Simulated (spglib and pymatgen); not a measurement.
**TbScS3: one structure**

Input:

```
TbScS3
1.0
    7.02161     0.00000     0.00000
    0.00000     9.52792     0.00000
    0.00000     0.00000     6.38955
Tb Sc S
4 4 12
Direct
  0.39978   0.75000   0.54022
  0.60022   0.25000   0.45978
  0.10022   0.25000   0.04022
  0.89978   0.75000   0.95978
  0.50000   0.00000   0.00000
  0.00000   0.00000   0.50000
  0.00000   0.50000   0.50000
  0.50000   0.50000   0.00000
  0.18460   0.57039   0.82392
  0.81540   0.42961   0.17608
  0.31540   0.42961   0.32392
  0.68460   0.57039   0.67608
  0.68460   0.92961   0.67608
  0.31540   0.07039   0.32392
  0.81540   0.07039   0.17608
  0.18460   0.92961   0.82392
  0.45297   0.25000   0.85685
  0.54703   0.75000   0.14315
  0.04703   0.75000   0.35685
  0.95297   0.25000   0.64315
```

**Question.** Determine the space group and list the independent atoms.

**Answer.** Orthorhombic, point group mmm, Pearson symbol oP20; the primitive cell holds 20 atoms. Sites, in one of the equivalent choices of origin:

Space group Pnma (No. 62); a = 7.0216 Å, b = 9.5279 Å, c = 6.3895 Å, α = β = γ = 90.00°

```json
[
 {"atom": "Tb", "site": "4c", "symmetry": ".m.", "x": "0.1002", "y": "0.2500", "z": "0.0402"},
 {"atom": "Sc", "site": "4b", "symmetry": "-1", "x": "0.0000", "y": "0.0000", "z": "0.5000"},
 {"atom": "S", "site": "8d", "symmetry": "1", "x": "0.3154", "y": "0.0704", "z": "0.3239"},
 {"atom": "S", "site": "4c", "symmetry": ".m.", "x": "0.0470", "y": "0.7500", "z": "0.3568"}
]
```

Coordinates from mp-1188262 of the Materials Project (computed, not measured). Analysis: spglib and pymatgen, 0.01 Å.
